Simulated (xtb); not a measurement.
xtb input (GFN2-xTB):

```bash
xtb mol.xyz --gfn 2 --sp --chrg -1 --uhf 1
```
mol.xyz:
```
5

Ge    -0.08027135    -0.03823055     0.48885693
O      0.56375199    -1.28176673    -0.83360902
H      1.22471382    -0.78926245    -1.33354929
O     -0.30119500     1.40681380    -0.76537753
H     -0.75648660     1.01226333    -1.51798018
```

Output:

```
           -------------------------------------------------
          |                Calculation Setup                |
           -------------------------------------------------

           -------------------------------------------------
          |                 G F N 2 - x T B                 |
           -------------------------------------------------

        Reference                      10.1021/acs.jctc.8b01176
      * Hamiltonian:
        H0-scaling (s, p, d)           1.850000    2.230000    2.230000
        zeta-weighting                 0.500000
      * Dispersion:
        s8                             2.700000
        a1                             0.520000
        a2                             5.000000
        s9                             5.000000
      * Repulsion:
        kExp                           1.500000    1.000000
        rExp                           1.000000
      * Coulomb:
        alpha                          2.000000
        third order                    shell-resolved
        anisotropic                    true
        a3                             3.000000
        a5                             4.000000
        cn-shift                       1.200000
        cn-exp                         4.000000
        max-rad                        5.000000

          ...................................................
          :                      SETUP                      :
          :.................................................:
          :  # basis functions                  20          :
          :  # atomic orbitals                  19          :
          :  # shells                            9          :
          :  # electrons                        19          :
          :  max. iterations                   250          :
          :  Hamiltonian                  GFN2-xTB          :
          :  restarted?                      false          :
          :  GBSA solvation                  false          :
          :  PC potential                    false          :
          :  electronic temp.          300.0000000     K    :
          :  accuracy                    1.0000000          :
          :  -> integral cutoff          0.2500000E+02      :
          :  -> integral neglect         0.1000000E-07      :
          :  -> SCF convergence          0.1000000E-05 Eh   :
          :  -> wf. convergence          0.1000000E-03 e    :
          :  Broyden damping             0.4000000          :
          :  net charge                         -1          :
          :  unpaired electrons                  1          :
          ...................................................

 iter      E             dE          RMSdq      gap      omega  full diag
   1    -11.1772723 -0.111773E+02  0.509E+00    3.09       0.0  T
   2    -11.2802454 -0.102973E+00  0.116E+01    2.76       1.0  T
   3    -11.2845826 -0.433721E-02  0.108E+01    2.77       1.0  T
   4    -11.3009321 -0.163495E-01  0.768E-01    2.90       1.0  T
   5    -11.3022381 -0.130608E-02  0.113E+00    2.85       1.0  T
   6    -11.3028880 -0.649832E-03  0.163E-01    2.86       1.0  T
   7    -11.3029094 -0.213864E-04  0.177E-02    2.86       2.5  T
   8    -11.3029094 -0.334954E-08  0.156E-02    2.86       2.9  T
   9    -11.3029095 -0.122604E-06  0.308E-03    2.86      14.5  T
  10    -11.3029095 -0.436753E-08  0.280E-04    2.86     159.8  T
  11    -11.3029095 -0.868816E-10  0.140E-05    2.86    3192.6  T

   *** convergence criteria satisfied after 11 iterations ***

         #    Occupation            Energy/Eh            Energy/eV
      -------------------------------------------------------------
         1        2.0000           -0.4054151             -11.0319
       ...           ...                  ...                  ...
         4        2.0000           -0.2812440              -7.6530
         5        2.0000           -0.2568385              -6.9889
         6        2.0000           -0.1902357              -5.1766
         7        2.0000           -0.1808410              -4.9209
         8        2.0000           -0.1659954              -4.5170
         9        2.0000           -0.1336321              -3.6363
        10        1.0000            0.0471608               1.2833 (HOMO)
        11                          0.1523404               4.1454 (LUMO)
        12                          0.1835386               4.9943
        13                          0.3259955               8.8708
        14                          0.3633774               9.8880
        15                          0.3805260              10.3546
       ...                                ...                  ...
        19                          0.9434696              25.6731
      -------------------------------------------------------------
                  HL-Gap            0.1051796 Eh            2.8621 eV
             Fermi-level            0.0282575 Eh            0.7689 eV

 SCC (total)                   0 d,  0 h,  0 min,  0.003 sec
 SCC setup                      ...        0 min,  0.000 sec (  3.053%)
 Dispersion                     ...        0 min,  0.000 sec (  0.935%)
 classical contributions        ...        0 min,  0.000 sec (  0.808%)
 integral evaluation            ...        0 min,  0.001 sec ( 15.780%)
 iterations                     ...        0 min,  0.002 sec ( 55.204%)
 molecular gradient             ...        0 min,  0.001 sec ( 19.858%)
 printout                       ...        0 min,  0.000 sec (  3.989%)

         :::::::::::::::::::::::::::::::::::::::::::::::::::::
         ::                     SUMMARY                     ::
         :::::::::::::::::::::::::::::::::::::::::::::::::::::
         :: total energy             -11.269027691313 Eh    ::
         :: gradient norm              0.043020713466 Eh/a0 ::
         :: HOMO-LUMO gap              2.862082923532 eV    ::
         ::.................................................::
         :: SCC energy               -11.302909411811 Eh    ::
         :: -> isotropic ES            0.239635297276 Eh    ::
         :: -> anisotropic ES         -0.012789972517 Eh    ::
         :: -> anisotropic XC         -0.000285696082 Eh    ::
         :: -> dispersion             -0.002124944840 Eh    ::
         :: repulsion energy           0.033881720498 Eh    ::
         :: add. restraining           0.000000000000 Eh    ::
         :: total charge              -1.000000000000 e     ::
         :::::::::::::::::::::::::::::::::::::::::::::::::::::

           -------------------------------------------------
          |                Property Printout                |
           -------------------------------------------------

    * Orbital Energies and Occupations

         #    Occupation            Energy/Eh            Energy/eV
      -------------------------------------------------------------
         1        2.0000           -0.4054151             -11.0319
         2        2.0000           -0.4033737             -10.9764
         3        2.0000           -0.3033477              -8.2545
         4        2.0000           -0.2812440              -7.6530
         5        2.0000           -0.2568385              -6.9889
         6        2.0000           -0.1902357              -5.1766
         7        2.0000           -0.1808410              -4.9209
         8        2.0000           -0.1659954              -4.5170
         9        2.0000           -0.1336321              -3.6363
        10        1.0000            0.0471608               1.2833 (HOMO)
        11                          0.1523404               4.1454 (LUMO)
        12                          0.1835386               4.9943
        13                          0.3259955               8.8708
Note: The following floating-point exceptions are signalling: IEEE_DENORMAL
normal termination of xtb
        14                          0.3633774               9.8880
        15                          0.3805260              10.3546
        16                          0.4716843              12.8352
        17                          0.4767831              12.9739
        18                          0.5530576              15.0495
        19                          0.9434696              25.6731
      -------------------------------------------------------------
                  HL-Gap            0.1051796 Eh            2.8621 eV
             Fermi-level            0.0282575 Eh            0.7689 eV

     #   Z          covCN         q      C6AA      α(0)
     1  32 Ge       1.506     0.015   263.377    34.069
     2   8 O        1.555    -0.692    27.537     7.080
     3   1 H        0.808     0.184     1.203     1.722
     4   8 O        1.555    -0.692    27.537     7.080
     5   1 H        0.808     0.184     1.203     1.722

 Mol. C6AA /au·bohr⁶  :        804.096524
 Mol. C8AA /au·bohr⁸  :      42980.507565
 Mol. α(0) /au        :         51.673997

Wiberg/Mayer (AO) data.
largest (>0.10) Wiberg bond orders for each atom

 ---------------------------------------------------------------------------
     #   Z sym  total        # sym  WBO       # sym  WBO       # sym  WBO
 ---------------------------------------------------------------------------
     1  32 Ge   1.687 --     2 O    0.836     4 O    0.836
     2   8 O    1.814 --     3 H    0.958     1 Ge   0.836
     3   1 H    0.966 --     2 O    0.958
     4   8 O    1.814 --     5 H    0.958     1 Ge   0.836
     5   1 H    0.966 --     4 O    0.958
 ---------------------------------------------------------------------------

Topologies differ in total number of bonds
Writing topology from bond orders to xtbtopo.mol

molecular dipole:
                 x           y           z       tot (Debye)
 q only:       -0.183      -0.087       1.112
   full:       -0.020      -0.009       0.121       0.312
molecular quadrupole (traceless):
                xx          xy          yy          xz          yz          zz
 q only:        4.518       2.539      -7.806       0.406      -0.448       3.288
  q+dip:        5.878       2.342      -8.581       0.718      -0.492       2.703
   full:        4.827       1.599      -8.339       0.342      -0.664       3.512

           -------------------------------------------------
          | TOTAL ENERGY              -11.269027691313 Eh   |
          | GRADIENT NORM               0.043020713466 Eh/α |
          | HOMO-LUMO GAP               2.862082923532 eV   |
           -------------------------------------------------

------------------------------------------------------------------------
------------------------------------------------------------------------
 total:
 SCF:
```
